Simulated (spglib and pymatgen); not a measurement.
Space group R-3, hexagonal axes (No. 148); a = b = 6.548 Å, c = 19.398 Å, α = β = 90.00°, γ = 120.00°

```
atom  site  symmetry       x       y       z
----  ----  --------  ------  ------  ------
Ti      6c        3.  0.0000  0.0000  0.3334
Br     18f         1  0.0215  0.3329  0.2568
```

### Question
List the spots of the zero-order Laue zone for the beam along [112].

### Answer
one of each Friedel pair, out to 0.71 1/Å (kinematic intensities, thin crystal, no double diffraction; above 0.5 % of the strongest):

| hkl | g (1/Å) | d (Å) | I (%) |
|---|---|---|---|
| 1 -3 1 | 0.469 | 2.130 | 3.8 |
| 3 -3 0 | 0.529 | 1.890 | 100 |
| 1 3 -2 | 0.644 | 1.552 | 8.5 |
| 4 0 -2 | 0.713 | 1.403 | 2.8 |

Coordinates from mp-571065 of the Materials Project (computed, not measured). (spglib and pymatgen; tolerance 0.01 Å.)
